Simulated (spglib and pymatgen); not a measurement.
**Ti3B4 in Immm**

Space group Immm (No. 71); a = 3.035 Å, b = 3.260 Å, c = 13.725 Å, α = β = γ = 90.00°

| atom | site | symmetry | x | y | z |
|---|---|---|---|---|---|
| Ti | 4j | mm2 | 0.5000 | 0.0000 | 0.1854 |
| Ti | 2a | mmm | 0.0000 | 0.0000 | 0.0000 |
| B | 4j | mm2 | 0.0000 | 0.5000 | 0.1318 |
| B | 4i | mm2 | 0.0000 | 0.0000 | 0.4357 |

**Question.** What layers does a cut along (001) meet, and what is the surface unit cell?

**Answer.** Surface mesh 3.035 Å × 3.260 Å, angle 90.0°, area 9.89 Å². The stacking repeats (up to a lateral shift) every 6.863 Å. Layers (atoms within 0.1 Å grouped), per mesh:

```
layer  height (Å)  atoms  gap to next (Å)
-----  ----------  -----  ---------------
1            0.00     Ti             0.74
2            0.74      B             0.93
3            1.66      B             0.88
4            2.54     Ti             0.88
5            3.43      B             0.93
6            4.35      B             0.74
7            5.09     Ti             1.77
```

Structure: Materials Project mp-1025170, relaxed with DFT. Worked out with spglib and pymatgen to 0.01 Å.
